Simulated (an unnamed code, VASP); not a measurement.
# Cross-check of InSb between VASP and the unnamed code, part 2 of 2

One calculation is typed for both programs; each brings its own data sets and cutoff. How far apart do they land? The cell is a member of a volume series, scaled by 0.985 from a relaxed one, so a pressure remains.

VASP 6.6.1 and the unnamed code.

So far. Step 2 (unnamed code: single point, r2SCAN, volume scaled by 0.985): The run ends at a pressure of 0.65 GPa.

**6. VASP: single point, r2SCAN with rVV10, volume scaled by 0.985**

Level of this step: r2SCAN with rVV10; plane waves and PAW (Sb, In_d) (VASP).

A single point gives forces, pressure and levels at one fixed geometry, so differences don't come from the geometry; what else differs is listed under the comparison. The cell compared in this pair holds 68.55 Å³, against 69.42 Å³ for the pair before.

The input asks for a relaxation, which ended at its first step since no free force or stress exceeded the threshold; so it serves as a single point.

File INCAR:

```
SYSTEM = InSb
PREC = Accurate
ENCUT = 450
EDIFF = 1E-06
NELM = 100
ISMEAR = 0
SIGMA = 0.05
LREAL = .FALSE.
ALGO = Normal
METAGGA = R2SCAN
LUSE_VDW = .TRUE.
IVDW_NL = 2
BPARAM = 11.95
CPARAM = 0.0093
LASPH = .TRUE.
NBANDS = 15
LORBIT = 11
LWAVE = .FALSE.
LCHARG = .FALSE.
KPAR = 8
IBRION = 2
NSW = 30
ISIF = 4
EDIFFG = -0.01
```

File POSCAR:

```
InSb
1.0
    0.0000000000      3.2482494736      3.2482494736
    3.2482494736      0.0000000000      3.2482494736
    3.2482494736      3.2482494736      0.0000000000
Sb In
1 1
Direct
    0.7500000000      0.7500000000      0.7500000000
    0.0000000000      0.0000000000      0.0000000000
```

File KPOINTS:

```
Automatic mesh
0
Gamma
10 10 10
0 0 0
```

Potentials, in the order of the species: Sb and In_d (PBE family, release 64).

Launch:

```sh
> mpirun -np 8 vasp_std
```

Numbers of over 12 decimals in the logs are rounded to 6 here.

Log:

```text
[banner, memory and clock lines left out]
running    8 mpi-ranks, on    1 nodes
[...]
[... a notice as in an earlier step ...]

|                                                                             |
|               ----> ADVICE to this user running VASP <----                  |
|                                                                             |
|     You have switched on vdW-DFT.                                           |
|     This routine was written and supplied by Jiri Klimes. We recommend      |
|     that you carefully read and cite the following publications:            |
|       J. Klimes, D.R. Bowler, A. Michelides                                 |
|          J. Phys.: Cond Matt. 22 022201 (2010)                              |
|       J. Klimes, D.R. Bowler, A. Michelides                                 |
|          Phys. Rev. B. 83, 195131 (2011)                                    |
|     and references therein.                                                 |
[...]
Total rVV10 correction in eV:      0.5905118    23.4983137
Total rVV10 correction in eV:      0.5905118    23.4983137
Total rVV10 correction in eV:      0.5905118    23.4983137
DAV:  12    -0.481679696892E+02    0.46030E-06   -0.35936E-06  1704   0.148E-02
Total rVV10 correction in eV:      0.5904395    23.4983137
Total rVV10 correction in eV:      0.5904395    23.4983137
Total rVV10 correction in eV:      0.5904395    23.4983137
Total rVV10 correction in eV:      0.5904395    23.4983137
Total rVV10 correction in eV:      0.5904395    23.4983137
Total rVV10 correction in eV:      0.5904395    23.4983137
Total rVV10 correction in eV:      0.5904395    23.4983137
Total rVV10 correction in eV:      0.5904395    23.4983137
Total rVV10 correction in eV:      0.5904638    23.4983137
Total rVV10 correction in eV:      0.5904638    23.4983137
Total rVV10 correction in eV:      0.5904638    23.4983137
Total rVV10 correction in eV:      0.5904638    23.4983137
Total rVV10 correction in eV:      0.5904638    23.4983137
Total rVV10 correction in eV:      0.5904638    23.4983137
Total rVV10 correction in eV:      0.5904638    23.4983137
Total rVV10 correction in eV:      0.5904638    23.4983137
   1 F= -.48167970E+02 E0= -.48167968E+02  d E =-.481680E+02
[...]
reached required accuracy - stopping structural energy minimisation
```

OUTCAR, selected parts (step 6):

```text
  Total        0.2758349      0.2758349      0.2758349      0.0000000      0.0000000      0.0000000
  in kB        6.4473561      6.4473561      6.4473561      0.0000000      0.0000000      0.0000000
  external PRESSURE =       6.4473561 kB  Pullay stress =       0.0000000 kB

 POSITION                                       TOTAL-FORCE (eV/Angst)
 -----------------------------------------------------------------------------------
      4.87237      4.87237      4.87237        -0.000000      0.000000     -0.000000
      0.00000      0.00000      0.00000         0.000000     -0.000000      0.000000
 -----------------------------------------------------------------------------------
    total drift:                               -0.000002     -0.000002     -0.000001

  FREE ENERGIE OF THE ION-ELECTRON SYSTEM (eV)
  ---------------------------------------------------
  free  energy   TOTEN  =       -48.1679696892 eV

  energy  without entropy=      -48.1679656738  energy(sigma->0) =      -48.16796768

[... 2 parts as in an earlier step ...]

[... 2 further parts left out ...]
[key lines of the parts left out:]
E-fermi :   4.9200
```

**7. The unnamed code: single point, r2SCAN with rVV10, volume scaled by 0.985**

The same cell, functional, mesh and smearing now go to the unnamed code, which takes its cutoff from its data sets.

The cell is a member of a volume series, scaled by 0.985 from a relaxed one, so a pressure remains.

File input.yaml:

```yaml
crystal:
  lattice:
    - [0.0, 3.24824947, 3.24824947]
    - [3.24824947, 0.0, 3.24824947]
    - [3.24824947, 3.24824947, 0.0]
  atoms:
    - { symbol: Sb, position: [0.75, 0.75, 0.75] }
    - { symbol: In, position: [0.0, 0.0, 0.0] }
hamiltonian:
  xc: r2scan
  pseudopotentials: { kind: paw }
  dispersion: rvv10
kpoints:
  mp_grid: { grid: [10, 10, 10] }
scf:
  occupations: { method: gaussian, width: 0.05 }
  n_extra_bands: 4
output:
  forces: true
  stress: true
  eigenvalues: true
```

Launch:

```sh
> dft run input.yaml --threads 2 --pin off --max-ram 4608MiB --backend cpu --events-out ev --progress --plain --runs-dir out
```

Log:

```text
[...]
Crystal: 2 atoms, lattice volume = 68.545 Å³
Basis set: ecut = 500 eV, 1807 PW (Γ), exchange–correlation on 160×160×160 points (64 copies of the dense FFT grid, shifted against one another)
Bands: 18, of which v1, the nominal top of the filled ones, is band 14 counted from 1 (13 counted from 0)
Symmetry: 24 space group operations
[...]
--- Band table (eV; the first three rows and the last of 47) ---
  k-point 0: bands = [... 10 lower, -3.9994, 7.0712, 7.0712, 7.0712, 7.2488, 10.2863, 10.2863, 10.2863]
  k-point 1: bands = [... 10 lower, -3.9040, 5.6758, 6.9289, 6.9289, 8.1681, 10.4870, 10.4870, 10.5117]
  k-point 2: bands = [... 10 lower, -3.6286, 4.1493, 6.6203, 6.6203, 8.3010, 10.8875, 10.8876, 11.4859]
  k-point 46: bands = [... 10 lower, -1.8964, 1.1545, 4.1749, 4.3045, 10.4540, 10.5621, 12.4806, 12.8018]
[key lines of the parts left out:]
SCF converged after 6 iterations
Free energy (F): -12107.519779 eV
Fermi energy:    7.166865 eV
P = ⅓ Tr σ = 0.5337 GPa (5.337 kbar)
```

The job ended after 16 s (2 threads of Arm Neoverse N1, shared host; peak memory 0.67 GiB; 31 s of CPU time).

The run ends at a pressure of 0.53 GPa.

**8. Comparison**

Compared:

| quantity | unnamed code | VASP | difference |
| --- | --- | --- | --- |
| pressure (GPa) | 0.53 | 0.64 | -0.11 |
| gap on the k mesh (eV) | 0.178 | 0.178 | -0.001 |

A gap on the mesh is an upper bound, since the band edges may lie between its points.

**9. VASP: single point, RPBE, volume scaled by 0.985**

With cell and atoms fixed, the geometry can't cause a difference; cores, projectors, grids and the points listed under the comparison can. The cell compared in this pair holds 74.58 Å³, against 68.55 Å³ for the pair before.

The input asks for a relaxation, which ended at its first step since no free force or stress exceeded the threshold; so it serves as a single point.

Edit INCAR of step 6 so:

```diff
@@ -9,8 +9,3 @@
 ALGO = Normal
-METAGGA = R2SCAN
-LUSE_VDW = .TRUE.
-IVDW_NL = 2
-BPARAM = 11.95
-CPARAM = 0.0093
-LASPH = .TRUE.
+GGA = RP
 NBANDS = 15
```

File POSCAR:

```
InSb
1.0
    0.0000000000      3.3409186898      3.3409186898
    3.3409186898      0.0000000000      3.3409186898
    3.3409186898      3.3409186898      0.0000000000
Sb In
1 1
Direct
    0.7500000000      0.7500000000      0.7500000000
    0.0000000000      0.0000000000      0.0000000000
```

KPOINTS is that of step 6.

Launch:

```sh
> mpirun -np 8 vasp_std
```

Log:

```text
[banner, memory and clock lines left out]
running    8 mpi-ranks, on    1 nodes
[...]
[... a notice as in an earlier step ...]

 [... a notice as in an earlier step ...]

 LDA part: xc-table for (Slater+PW92), standard interpolation
 POSCAR, INCAR and KPOINTS ok, starting setup
[...]
entering main loop
       N       E                     dE             d eps       ncg     rms          rms(c)
DAV:   1     0.106761206029E+03    0.10676E+03   -0.72471E+03  1410   0.103E+03
DAV:   2     0.637476550177E+00   -0.10612E+03   -0.10322E+03  1571   0.269E+02
DAV:   3    -0.615749905358E+01   -0.67950E+01   -0.67744E+01  1795   0.738E+01
DAV:   4    -0.634541859671E+01   -0.18792E+00   -0.18788E+00  1784   0.145E+01
[...]
DAV:  12    -0.629716368783E+01   -0.40460E-05   -0.59464E-06  1848   0.199E-02    0.565E-03
DAV:  13    -0.629716604285E+01   -0.23550E-05   -0.80520E-06  1564   0.155E-02    0.380E-03
DAV:  14    -0.629716584687E+01    0.19597E-06   -0.14988E-07  1482   0.279E-03
   1 F= -.62971658E+01 E0= -.62971271E+01  d E =-.629717E+01
[...]
reached required accuracy - stopping structural energy minimisation
```

From OUTCAR (step 9):

```text
  Total        0.2492487      0.2492487      0.2492487      0.0000000      0.0000000      0.0000000
  in kB        5.3544618      5.3544618      5.3544618      0.0000000      0.0000000      0.0000000
  external PRESSURE =       5.3544618 kB  Pullay stress =       0.0000000 kB

 POSITION                                       TOTAL-FORCE (eV/Angst)
 -----------------------------------------------------------------------------------
      5.01138      5.01138      5.01138        -0.000000      0.000000      0.000000
      0.00000      0.00000      0.00000         0.000000     -0.000000     -0.000000
 -----------------------------------------------------------------------------------
    total drift:                                0.000000      0.000000      0.000000

  FREE ENERGIE OF THE ION-ELECTRON SYSTEM (eV)
  ---------------------------------------------------
  free  energy   TOTEN  =        -6.2971658469 eV

  energy  without entropy=       -6.2970883238  energy(sigma->0) =       -6.29712709

[... 2 parts as in an earlier step ...]

[... 2 further parts left out ...]
[key lines of the parts left out:]
E-fermi :   4.3085
```

**10. The unnamed code: single point, RPBE, volume scaled by 0.985**

The same cell, functional, mesh and smearing now go to the unnamed code, which takes its cutoff from its data sets.

The cell is a member of a volume series, scaled by 0.985 from a relaxed one, so a pressure remains.

input.yaml, the sections that differ from step 7:

```yaml
crystal:
  lattice:
    - [0.0, 3.34091869, 3.34091869]
    - [3.34091869, 0.0, 3.34091869]
    - [3.34091869, 3.34091869, 0.0]
  atoms:
    - { symbol: Sb, position: [0.75, 0.75, 0.75] }
    - { symbol: In, position: [0.0, 0.0, 0.0] }
hamiltonian:
  xc: rpbe
  pseudopotentials: { kind: paw }
# kpoints, scf, output: as in step 7
```

Launch:

```sh
> dft run input.yaml --threads 2 --pin off --max-ram 4608MiB --backend cpu --events-out ev --progress --plain --runs-dir out
```

Log:

```text
[...]
Crystal: 2 atoms, lattice volume = 74.581 Å³
Basis set: ecut = 420 eV, 1459 PW (Γ), exchange–correlation on 64×64×64 points (8 copies of the dense FFT grid, shifted against one another)
Bands: 18, of which v1, the nominal top of the filled ones, is band 14 counted from 1 (13 counted from 0)
Symmetry: 24 space group operations
[...]
P = ⅓ Tr σ = 0.5330 GPa (5.330 kbar)
--- Band table (eV; the first three rows and the last of 47) ---
  k-point 0: bands = [... 10 lower, -3.7538, 5.7727, 6.3770, 6.3770, 6.3770, 9.3832, 9.3832, 9.3832]
  k-point 1: bands = [... 10 lower, -3.6749, 4.7956, 6.2605, 6.2605, 6.9926, 9.5529, 9.5529, 9.5609]
  k-point 2: bands = [... 10 lower, -3.4489, 3.5329, 6.0037, 6.0037, 7.1858, 9.9041, 9.9041, 10.3417]
  k-point 46: bands = [... 10 lower, -2.0945, 0.9618, 3.9586, 4.0804, 9.3210, 9.7006, 11.3176, 11.7496]
[key lines of the parts left out:]
SCF converged after 6 iterations
Free energy (F): -12099.776249 eV
Fermi energy:    6.392268 eV
```

Run time: 5.8 s. Hardware: 2 threads; peak memory 0.37 GiB.

The run ends at a pressure of 0.53 GPa.

**11. Differences**

What differs besides the data sets and the points named for the pairs above, as far as they apply: the cutoff is 420 eV in the unnamed code and 450 eV in VASP; the unnamed code makes its cores anew for this functional, VASP keeps those of its PBE data sets; VASP leaves aspherical gradient terms in its spheres out (LASPH is not set), the unnamed code keeps them. Total energies have different zeros and are not compared.

Both answers:

| quantity | unnamed code | VASP | difference |
| --- | --- | --- | --- |
| pressure (GPa) | 0.53 | 0.54 | 0.00 |

The unnamed code's pressure holds a Pulay correction of 0.03 GPa; VASP's holds none.

**12. Summary of results**

```
difference in gap on the k mesh (single point, r2SCAN, volume scaled by 0.985)            : 0.0014 eV
difference in gap on the k mesh (single point, r2SCAN with rVV10, volume scaled by 0.985) : -5.4e-4 eV
difference in pressure (single point, RPBE, volume scaled by 0.985)                       : -0.0024 GPa
```

In words: The difference in gap on the k mesh is 0.0014 eV (single point, r2SCAN, volume scaled by 0.985), within the 0.08 eV picked in this series as the mark of a large difference. Single point, r2SCAN, volume scaled by 0.985, the unnamed code's all-electron LAPW method: the difference in gap on the k mesh goes from 0.0014 to 0.0077 eV. 1 further run of this series is not shown here. Such differences can come from data sets, numerical settings and the points named under the comparisons, not from the functional's error against experiment.

[Lines on the potential files, build, host, timing and source positions are cut from VASP's logs without a mark.]

[Logs are printed without paths, hosts, clocks, repeated set-up lines and the standing remarks that a program may print on its own settings, such as how far it seeks lower states.]

[Hosts, paths, dates, database ids (printed as entryN), source tags and the programs' standing remarks are cut or masked in the printed files.]
